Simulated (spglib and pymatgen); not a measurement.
Nd(As₃Os)₄: cubic, a = 8.5678 Å, b = 8.5678 Å, c = 8.5678 Å, α = 90.00°, β = 90.00°, γ = 90.00°.

Task: Give the spacings of the planes (0 3 -1) and (3 -1 -1) and the angle between them.

Result: d(0 3 -1) = 2.709 Å, d(3 -1 -1) = 2.583 Å, angle between normals 101.0°; both lie in the zone [-4 -3 -9].

Task: Give the spacings of the planes (312) and (2 3 -1) and the angle between them.

Result: d(312) = 2.290 Å, d(2 3 -1) = 2.290 Å, angle between normals 60.0°; both lie in the zone [-1 1 1].

Task: Give the spacings of the planes (-1 0 1) and (311) and the angle between them.

Result: d(-1 0 1) = 6.058 Å, d(311) = 2.583 Å, angle between normals 115.2°; both lie in the zone [-1 4 -1].

Structure: Materials Project mp-1106351, relaxed with DFT. (spglib and pymatgen; tolerance 0.01 Å.)
